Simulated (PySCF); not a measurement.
Vertical excitations of a molecule C₂H₂BFO₂ from TDA-LC-ωPBE/def2-SVPD (PySCF), as energy in eV (oscillator strength): 3.26 (0.001), 7.12 (0.001), 7.30 (0.006), 7.63 (0.004), 8.00 (0.018), 8.21 (0.038), 8.66 (0.007), 8.69 (0.074), 9.35 (0.230), 9.49 (0.001). Lowest triplet (TDA): 2.46 eV. Geometry: B3LYP-D3(BJ)/def2-SVP. One conformer was computed; it need not be the lowest.

**Question.** Pick the molecule that these values belong to.
A) O=C1COB1F
B) C=C1OB(F)O1
C) FB1OC=CO1
D) O=C1OCB1F

**Answer.** A, O=C1COB1F
